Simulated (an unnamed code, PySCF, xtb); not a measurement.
Dimer: AsH3 (SMILES [AsH3]) (first 4 atoms) with CH3NO (SMILES NC=O); geometry from B3LYP-D3(BJ)/def2-TZVP.
(charge 0, multiplicity 1):
```xyz
10

As    -0.02393    -0.11655     0.02466
H     -0.03194     1.40128     0.02420
H     -0.13699    -0.20693    -1.49649
H      1.49145    -0.20073     0.00588
N     -0.62420    -0.73527     3.55802
C      0.34040     0.17946     3.80453
O      0.96128     0.78213     2.95434
H     -0.86570    -0.95058     2.60109
H     -1.10271    -1.19928     4.30931
H      0.51764     0.33288     4.88446
```

Counterpoise-corrected where a basis set is named; no monomer relaxation.

Correlated levels freeze the cores. Filled d and f shells under p-block atoms count as core.

Codes used: unnamed code; PySCF for the dispersion terms; xtb for the GFN methods. Values without a source in brackets are computed.

Q: One of these levels gives -3.33 kcal/mol for the interaction energy. Name it.
(A) GFN-FF
(B) PBE-D3(BJ)/def2-TZVPPD
(C) B2PLYP-D4/def2-TZVPPD
(D) HF/aug-cc-pVDZ

A: C, B2PLYP-D4/def2-TZVPPD. The others give -4.43 (GFN-FF), -0.89 (HF/aug-cc-pVDZ), -3.82 (PBE-D3(BJ)/def2-TZVPPD)
